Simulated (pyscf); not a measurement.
Structures and frequencies: ωB97X-D3(BJ)/def2-SVP in PySCF.

SMILES: FB(F)CCF
```xyz
10

F      1.3049     0.3118    -0.4913
C      0.3204    -0.2006    -1.3127
C     -0.9739    -0.3597    -0.5391
B     -2.1739    -0.9326    -1.3703
F     -2.0544    -1.2608    -2.6521
F     -3.3670    -1.1136    -0.8229
H      0.6692    -1.1707    -1.7070
H      0.1906     0.4864    -2.1668
H     -0.8156    -1.0185     0.3335
H     -1.2838     0.6121    -0.1152
```
Charge 0, spin multiplicity 1.

Task: What is the homolytic dissociation enthalpy (298 K, ωB97M-D3(BJ)/def2-TZVP) of the B–C bond of F–CH₂–CH₂–B(F)–F, to •H₂C–CH₂–F + [F–B–F]•?

Result: B–C to •H₂C–CH₂–F + [F–B–F]•: 4.70 eV. The 7 functionals that were run give +4.28 (r²SCAN) to +4.70 eV (ωB97M-D3(BJ)). The radicals are drawn with the spin at the cut bond; how far it spreads was not checked. Other isomers of •H₂C–CH₂–F were not searched in full and may lie lower.
